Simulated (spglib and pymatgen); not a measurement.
Space group I4/mmm (No. 139); a = b = 2.9453 Å, c = 11.8239 Å, α = β = γ = 90.00°

```
atom  site  symmetry       x       y       z
----  ----  --------  ------  ------  ------
Ti      4e       4mm  0.0000  0.0000  0.3285
Ag      2a     4/mmm  0.0000  0.0000  0.0000
```

In a 2×2×2 supercell of the conventional cell, repeated periodically, the Ag atom at (0.0000, 0.0000, 0.0000) of the first cell is replaced by Sc; no atom relaxes.

Give the symmetry of the changed crystal and its independent sites.

Tetragonal, point group 4/mmm (order 16, from 16), Pearson symbol tP48. Sites in one of the equivalent settings:

Space group P4/mmm (No. 123); a = 5.891 Å, b = 5.891 Å, c = 23.648 Å, α = 90.00°, β = 90.00°, γ = 90.00°

| atom | site | symmetry | x | y | z |
|---|---|---|---|---|---|
| Ti | 2g | 4mm | 0.0000 | 0.0000 | 0.1642 |
| Ti | 2g | 4mm | 0.0000 | 0.0000 | 0.3358 |
| Ti | 4i | 2mm. | 0.0000 | 0.5000 | 0.1642 |
| Ti | 4i | 2mm. | 0.0000 | 0.5000 | 0.3358 |
| Ti | 2h | 4mm | 0.5000 | 0.5000 | 0.1642 |
| Ti | 2h | 4mm | 0.5000 | 0.5000 | 0.3358 |
| Ti | 8r | ..m | 0.2500 | 0.2500 | 0.0858 |
| Ti | 8r | ..m | 0.2500 | 0.2500 | 0.4142 |
| Sc | 1a | 4/mmm | 0.0000 | 0.0000 | 0.0000 |
| Ag | 1b | 4/mmm | 0.0000 | 0.0000 | 0.5000 |
| Ag | 2f | mmm. | 0.0000 | 0.5000 | 0.0000 |
| Ag | 2e | mmm. | 0.0000 | 0.5000 | 0.5000 |
| Ag | 1c | 4/mmm | 0.5000 | 0.5000 | 0.0000 |
| Ag | 1d | 4/mmm | 0.5000 | 0.5000 | 0.5000 |
| Ag | 8r | ..m | 0.2500 | 0.2500 | 0.2500 |

Coordinates from mp-979115 of the Materials Project (computed, not measured). Worked out with spglib and pymatgen to 0.01 Å.
